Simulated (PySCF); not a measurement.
Gas-phase reaction: 4 CH3SiH3 + C4H8 (trans-2-butene) ⇌ 4 (CH3)2SiH2

Method: PySCF energies plus ideal-gas RRHO corrections (1 bar). † marks an energy on the PBE0/def2-TZVP geometry and frequencies; other levels use their own. MP2 freezes the core. All species are closed-shell singlets. MP2 isn't extrapolated to the basis-set limit; its ΔH°(298 K) is -202.1 kJ in def2-SVP and -240.3 kJ in def2-TZVPP. The harmonic model lacks anharmonicity and excited electronic states, which grow with temperature; levels with a mode under 35 cm⁻¹ are left out. Internal rotation in CH3SiH3, C4H8 (trans-2-butene), (CH3)2SiH2 is treated as a harmonic vibration of one conformer, which makes the entropy rough.

| level | ΔE electronic, kJ | ΔH°(298 K), kJ | ΔS°(298 K), J/K | ΔG°(1400 K), kJ |
|---|---|---|---|---|
| M06-2X/def2-TZVP† | -257 | -235 | -125 | -77 |
| MP2/def2-TZVPP† | -262 | -240 | -125 | -83 |
| PBE/def2-SVP | -225 | -203 | -124 | -46 |
| PBE/def2-TZVP† | -243 | -221 | -125 | -63 |
| r2SCAN/def2-TZVP† | -261 | -239 | -125 | -82 |
| ωB97X-V/def2-TZVP† | -255 | -233 | -125 | -76 |
ΔH° is lowest at MP2/def2-TZVPP† and highest at PBE/def2-SVP. No reference value is set beside these.
